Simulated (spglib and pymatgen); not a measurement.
```
SrZrO3
1.0
    4.08905    -4.13429     0.00000
    4.08905     4.13429     0.00000
    0.00000     0.00000     8.25266
Sr Zr O
4 4 12
Direct
  0.98807   0.01193   0.75000
  0.01193   0.98807   0.25000
  0.49355   0.50645   0.75000
  0.50645   0.49355   0.25000
  0.50000   0.00000   0.00000
  0.50000   0.00000   0.50000
  0.00000   0.50000   0.00000
  0.00000   0.50000   0.50000
  0.95916   0.45054   0.75000
  0.04084   0.54946   0.25000
  0.45054   0.95916   0.25000
  0.54946   0.04084   0.75000
  0.21109   0.78891   0.54306
  0.78891   0.21109   0.45694
  0.78891   0.21109   0.04306
  0.21109   0.78891   0.95694
  0.29176   0.29176   0.00000
  0.70824   0.70824   0.00000
  0.70824   0.70824   0.50000
  0.29176   0.29176   0.50000
```

### Question
Compute the reciprocal basis b1, b2, b3 (a_i·b_j = 2π δ_ij).

### Answer
rows in 1/Å:
```
 0.7683  -0.7599   0.0000
 0.7683   0.7599   0.0000
 0.0000   0.0000   0.7614
```

Zone volume 0.8890 Å⁻³.

### Question
How many irreducible k-points remain of a Γ-centred 6×6×4 mesh, with time reversal?

### Answer
39 of 144.

The structure is the DFT-relaxed one (GGA, GGA+U or r2SCAN) of Materials Project entry mp-3626. Worked out with spglib and pymatgen to 0.01 Å.
